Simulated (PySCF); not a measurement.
Gas-phase reaction: H₃SiCCH + 2 Si₂C = 5 Si + 4 CH

Computed with PySCF and rigid-rotor harmonic-oscillator thermochemistry at 1 bar. S°(298 K) at PBE0/def2-TZVP differs from the NASA 1993 table for Si₂C (+23 J/mol/K); whether the harmonic model or the table's entry is off was not settled. † marks an energy on the PBE0/def2-TZVP geometry and frequencies; other levels use their own. 6-31G* has spherical d functions here. Open shells (unrestricted): Si (multiplicity 3, electronic degeneracy 9), CH (multiplicity 2, electronic degeneracy 4); the rest are closed-shell singlets. Spin-orbit splitting is ignored; it lowers the true energy and changes the entropy of Si, CH. B3LYP is the form with VWN-RPA correlation. The harmonic model lacks anharmonicity and excited electronic states, which grow with temperature; levels with a mode under 35 cm⁻¹ are left out. Warning, point group unlike the PBE0 one: Si₂C (B3LYP/6-31G*). Warning, spin contamination: CH (B3LYP/def2-TZVP†, M06-2X/def2-TZVP†, PBE/def2-TZVP†, PBE0/def2-QZVP†).

ΔH° and ΔS° at 298 K: B3LYP/6-31G* 3170 kJ, 794 J/K; B3LYP/def2-TZVP† 3205 kJ, 776 J/K; M06-2X/def2-TZVP† 3337 kJ, 776 J/K; PBE/def2-TZVP† 3374 kJ, 776 J/K; PBE0/def2-QZVP† 3265 kJ, 776 J/K.

**Question.** With the heat capacities included, give log10 K (1 bar) at 500, 800, 1600, 2000, 2500 K from B3LYP/6-31G*, B3LYP/def2-TZVP†, M06-2X/def2-TZVP†, PBE/def2-TZVP†, PBE0/def2-QZVP†.

**Answer.** 
```tsv
T (K)	B3LYP/6-31G*	B3LYP/def2-TZVP†	M06-2X/def2-TZVP†	PBE/def2-TZVP†	PBE0/def2-QZVP†
500	-289.4	-293.9	-307.8	-311.6	-300.2
800	-165.0	-168.0	-176.6	-179.0	-171.9
1600	-61.4	-63.1	-67.4	-68.6	-65.0
2000	-40.8	-42.1	-45.6	-46.6	-43.7
2500	-24.4	-25.4	-28.2	-29.0	-26.7
```
